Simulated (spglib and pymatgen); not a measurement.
Space group P6₃/mmc (No. 194); a = b = 4.1706 Å, c = 7.6188 Å, α = β = 90.00°, γ = 120.00°

```tsv
atom	site	symmetry	x	y	z
Ce	2a	-3m.	0.0000	0.0000	0.0000
Ni	2c	-6m2	0.3333	0.6667	0.2500
Ge	2d	-6m2	0.6667	0.3333	0.2500
```

Q: Which lines does a powder of this crystal give with Co Kα radiation (λ = 1.79026 Å)?

A: Simulated powder pattern, Co Kα, λ = 1.79026 Å (kinematic, ideal powder, no thermal factors, no anomalous dispersion; the 30 strongest lines at most, above 1 %, up to 2θ = 90°):

| 2θ (°) | d (Å) | I/Imax (%) | hkl |
|---|---|---|---|
| 28.70 | 3.612 | 12 | (1 0 -1 0) |
| 39.94 | 2.621 | 100 | (1 0 -1 2) |
| 50.84 | 2.085 | 45 | (1 1 -2 0) |
| 56.06 | 1.905 | 11 | (0004) |
| 59.43 | 1.806 | 1.7 | (2 0 -2 0) |
| 64.19 | 1.685 | 2.7 | (1 0 -1 4) |
| 66.53 | 1.632 | 23 | (2 0 -2 2) |
| 79.06 | 1.406 | 25 | (1 1 -2 4) |
| 81.95 | 1.365 | 1.4 | (2 1 -3 0) |
| 86.16 | 1.311 | 1.3 | (2 0 -2 4) |
| 88.30 | 1.285 | 22 | (2 1 -3 2) |

Structure: Materials Project mp-1076951, relaxed with DFT. Worked out with spglib and pymatgen to 0.01 Å.
